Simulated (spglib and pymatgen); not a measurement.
```cif
data_LiMo3O8Y
_chemical_formula_sum 'Li1 Y1 Mo3 O8'
_space_group_name_H-M_alt 'P3m1'
_space_group_IT_number 156
_space_group_name_Hall 'P 3 -2"'
_cell_length_a 6.28156
_cell_length_b 6.28156
_cell_length_c 4.96266
_cell_angle_alpha 90.000
_cell_angle_beta 90.000
_cell_angle_gamma 120.000
loop_
_atom_site_label
_atom_site_type_symbol
_atom_site_symmetry_multiplicity
_atom_site_Wyckoff_symbol
_atom_site_fract_x
_atom_site_fract_y
_atom_site_fract_z
_atom_site_occupancy
Li1 Li 1 a 0.00000 0.00000 0.68370 1
Y1 Y 1 c 0.66667 0.33333 0.74801 1
Mo1 Mo 3 d 0.16935 0.33870 0.24755 1
O1 O 1 a 0.00000 0.00000 0.04063 1
O2 O 3 d 0.00798 0.50399 0.04173 1
O3 O 1 b 0.33333 0.66667 0.46473 1
O4 O 3 d 0.30507 0.15253 0.48237 1
```

Decompose the zone-centre vibrations into irreducible representations and say which are IR or Raman active.

Point group 3m, 13 atoms in the primitive cell, 39 modes. Γ = 10A1 + 3A2 + 13E. Acoustic: A1 + E. IR active: 9A1 + 12E. Raman active: 9A1 + 12E. Silent: 3A2. (Labels as in phonopy's character tables, standard setting.)

Structure: Materials Project mp-19431, relaxed with DFT. Worked out with spglib and pymatgen to 0.01 Å.
